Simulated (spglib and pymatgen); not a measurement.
Space group Pnma (No. 62); a = 7.3899 Å, b = 4.5870 Å, c = 7.9222 Å, α = β = γ = 90.00°

```csv
atom,site,symmetry,x,y,z
Ca,4c,.m.,0.0080,0.2500,0.3030
Sb,4c,.m.,0.1863,0.2500,0.9091
Pt,4c,.m.,0.1956,0.7500,0.0859
```

### Question
Generate every atomic position in the conventional cell.

### Answer
12 atoms, in fractional coordinates:

```
atom       x       y       z
----  ------  ------  ------
Ca    0.0080  0.2500  0.3030
Ca    0.4920  0.7500  0.8030
Ca    0.5080  0.2500  0.1970
Ca    0.9920  0.7500  0.6970
Sb    0.1863  0.2500  0.9091
Sb    0.3137  0.7500  0.4091
Sb    0.6863  0.2500  0.5909
Sb    0.8137  0.7500  0.0909
Pt    0.1956  0.7500  0.0859
Pt    0.3044  0.2500  0.5859
Pt    0.6956  0.7500  0.4141
Pt    0.8044  0.2500  0.9141
```

Structure: Materials Project mp-8487, relaxed with DFT. Worked out with spglib and pymatgen to 0.01 Å.
